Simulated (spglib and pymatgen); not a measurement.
A powder of Ni3Sn is cubic.

Simulated powder pattern, Cu Kα, λ = 1.54184 Å (kinematic, ideal powder, no thermal factors, no anomalous dispersion; the 18 strongest lines at most, above 1 %, up to 2θ = 90°):

```json
[
 {"2θ (°)": "26.32", "I/Imax (%)": "7.5"},
 {"2θ (°)": "30.48", "I/Imax (%)": "3.9"},
 {"2θ (°)": "43.65", "I/Imax (%)": "100"},
 {"2θ (°)": "51.69", "I/Imax (%)": "3.7"},
 {"2θ (°)": "54.18", "I/Imax (%)": "1.1"},
 {"2θ (°)": "63.45", "I/Imax (%)": "15"},
 {"2θ (°)": "69.92", "I/Imax (%)": "1.5"},
 {"2θ (°)": "72.01", "I/Imax (%)": "1.4"},
 {"2θ (°)": "80.18", "I/Imax (%)": "30"},
 {"2θ (°)": "86.16", "I/Imax (%)": "1.3"}
]
```

Task: Assign Miller indices and find the cell.

Result: With 1/d² = (h² + k² + l²)/a², the values of sin²θ stand in the ratios 3 : 4 : 8 : 11 : 12 : 16 : 19 : 20 : 24 : 27. Centring F, a = b = c = 5.8647 Å, α = β = γ = 90.00°. Lines: 26.32° (111), 30.48° (200), 43.65° (220), 51.69° (311), 54.18° (222), 63.45° (400), 69.92° (331), 72.01° (420), 80.18° (422), 86.16° (511)+(333). The structure behind the pattern has space group Fm-3m (No. 225); the lines alone need not fix it.

Coordinates from mp-11523 of the Materials Project (computed, not measured). Analysis: spglib and pymatgen, 0.01 Å.
